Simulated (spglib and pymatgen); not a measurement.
O₂ structure problem

O$_{2}$: monoclinic, a = 6.3633 Å, b = 7.9913 Å, c = 3.4818 Å, α = 90.00°, β = 109.21°, γ = 90.00°.

Q: Compute d for (0 -1 1) and (-1 3 2) and their interplanar angle.

A: d(0 -1 1) = 3.041 Å, d(-1 3 2) = 1.456 Å, angle between normals 57.5°; both lie in the zone [-5 -1 -1].

Q: Give the spacings of the planes (301) and (-1 1 1) and the angle between them.

A: d(301) = 1.505 Å, d(-1 1 1) = 3.123 Å, angle between normals 78.4°; both lie in the zone [-1 -4 3].

Q: Compute d for (331) and (113) and their interplanar angle.

A: d(331) = 1.310 Å, d(113) = 1.012 Å, angle between normals 40.4°; both lie in the zone [1 -1 0].

Coordinates from mp-1180050 of the Materials Project (computed, not measured). Analysis: spglib and pymatgen, 0.01 Å.
